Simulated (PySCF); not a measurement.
Gas-phase reaction: HSiNH2 = H2SiNH

Energies from PySCF, thermal terms from the rigid-rotor harmonic-oscillator model, ideal gas at 1 bar. † marks an energy on the PBE0/def2-TZVP geometry and frequencies; other levels use their own. CCSD(T) freezes the core. 6-31G* has spherical d functions here. All species are closed-shell singlets. B3LYP is the form with VWN-RPA correlation. HSiNH2, H2SiNH: computed as isolated molecules; such fragments, hydroxides, amides, oligomers or adducts are transient or little studied in the gas. CCSD(T) isn't extrapolated to the basis-set limit. Warning, large T1 diagnostic: H2SiNH (CCSD(T)/def2-SVP†).

```tsv
level	ΔH°(298 K), kJ
B3LYP/6-31G*	65
B3LYP/def2-TZVP†	56
CCSD(T)/def2-SVP†	65
CCSD(T)/def2-TZVPP†	56
HF/6-31G*	[?]
M06-2X/def2-TZVP†	67
PBE/def2-SVP	62
PBE0/def2-SVP†	[?]
PBE0/def2-TZVP	61
r2SCAN/def2-TZVP†	[?]
ωB97M-V/def2-TZVP†	[?]
```

**Question.** Some entries are withheld; supply them.

**Answer.** 
- HF/6-31G*, ΔH°(298 K), kJ: 85
- PBE0/def2-SVP†, ΔH°(298 K), kJ: 73
- r2SCAN/def2-TZVP†, ΔH°(298 K), kJ: 45
- ωB97M-V/def2-TZVP†, ΔH°(298 K), kJ: 66
